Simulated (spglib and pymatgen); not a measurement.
**YbH$_{2}$ in Pnma**

Space group Pnma (No. 62); a = 5.777 Å, b = 3.542 Å, c = 6.707 Å, α = 90.00°, β = 90.00°, γ = 90.00°

```tsv
atom	site	symmetry	x	y	z
Yb	4c	.m.	0.2394	0.7500	0.3884
H	4c	.m.	0.1476	0.2500	0.5716
H	4c	.m.	0.0271	0.2500	0.1827
```

Problem. What layers does a cut along (001) meet, and what is the surface unit cell?

Solution. Surface mesh 3.542 Å × 5.777 Å, angle 90.0°, area 20.46 Å². The stacking repeats (up to a lateral shift) every 6.707 Å. Layers (atoms within 0.1 Å grouped), per mesh:

```tsv
layer	height (Å)	atoms	gap to next (Å)
1	0.00	H	0.27
2	0.27	Yb	0.48
3	0.75	H	0.90
4	1.65	H	0.48
5	2.12	Yb	0.27
6	2.39	H	0.96
7	3.35	H	0.27
8	3.62	Yb	0.48
9	4.10	H	0.90
10	5.00	H	0.48
11	5.48	Yb	0.27
12	5.75	H	0.96
```

Structure: Materials Project mp-864603, relaxed with DFT. Worked out with spglib and pymatgen to 0.01 Å.
